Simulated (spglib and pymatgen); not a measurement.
A powder of Re(TeCl2)2 is tetragonal.

Simulated powder pattern, Cu Kα, λ = 1.54184 Å (kinematic, ideal powder, no thermal factors, no anomalous dispersion; the 18 strongest lines at most, above 1 %, up to 2θ = 90°):

```
2θ (°)  I/Imax (%)
------  ----------
10.03          100
11.17           30
12.39          8.7
16.71           17
18.77          5.2
24.92          5.4
28.11          4.5
29.42           13
32.32          8.0
35.85          7.8
36.27          6.5
38.07          4.3
40.76           10
43.07          4.7
44.15          5.3
44.70           10
45.91          6.0
53.05          4.5
```

Question: Index the lines and give the lattice centring and cell parameters.

Answer: Centring I, a = b = 11.203 Å, c = 14.291 Å, α = β = γ = 90.00°. Lines: 10.03° (101), 11.17° (110), 12.39° (002), 16.71° (112), 18.77° (211)+(121), 24.92° (004), 28.11° (312)+(132), 29.42° (231)+(321), 32.32° (105), 35.85° (240)+(420), 36.27° (332), 38.07° (422)+(242), 40.76° (341)+(501), 43.07° (512)+(152), 44.15° (244)+(424), 44.70° (503)+(433), 45.91° (316)+(136), 53.05° (246)+(426). The structure behind the pattern has space group I-4 (No. 82); the lines alone need not fix it.

The structure is the DFT-relaxed one (GGA, GGA+U or r2SCAN) of Materials Project entry mp-1193652. (spglib and pymatgen; tolerance 0.01 Å.)
